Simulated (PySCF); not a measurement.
SnH₂FCl, SMILES [Cl][SnH2][F]. Coordinates come from a r2SCAN-D4/def2-TZVP optimisation. The def2 effective core potentials stand for the cores of Sn; spin–orbit coupling is left out.

All values below come from r2SCAN-D4/def2-TZVP (PySCF 2.14.0).

Harmonic wavenumbers (cm⁻¹): 146, 381, 439, 497, 616, 647, 659, 1966, 1989. Rotational constants (GHz): 9.028, 2.839, 2.244; symmetry number 1.

Work out the zero-point energy and the ideal-gas rigid-rotor harmonic-oscillator thermochemistry at 298.15 K and 1 atm.

ZPE = ½ Σ hcν = ½ × 7341 cm⁻¹ = 43.91 kJ/mol. H − E(el) = 58.80 kJ/mol. Entropy in J/(mol K): translation 173.17, rotation 109.32, vibration 26.81, total 309.30. G − E(el) = -33.42 kJ/mol. Cp = 70.61 J/(mol K). Modes under 150 cm⁻¹ make the vibrational entropy uncertain.
